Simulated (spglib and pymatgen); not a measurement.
Space group R-3m, hexagonal axes (No. 166); a = b = 5.216 Å, c = 12.253 Å, α = β = 90.00°, γ = 120.00°

```tsv
atom	site	symmetry	x	y	z
Hf	6c	3m	0.0000	0.0000	0.3735
Al	9d	.2/m	0.5000	0.5000	0.5000
Ni	3a	-3m	0.0000	0.0000	0.0000
```

Question: How many optical modes are there at Γ, of which symmetry, and which show in IR and Raman spectra?

Answer: Point group -3m, 6 atoms in the primitive cell, 18 modes. Γ = A1g + Eg + A1u + 4A2u + 5Eu. Acoustic: A2u + Eu. IR active: 3A2u + 4Eu. Raman active: A1g + Eg. Silent: A1u. (Labels as in phonopy's character tables, standard setting.)

Coordinates from mp-1223828 of the Materials Project (computed, not measured). By spglib and pymatgen, symprec 0.01 Å.
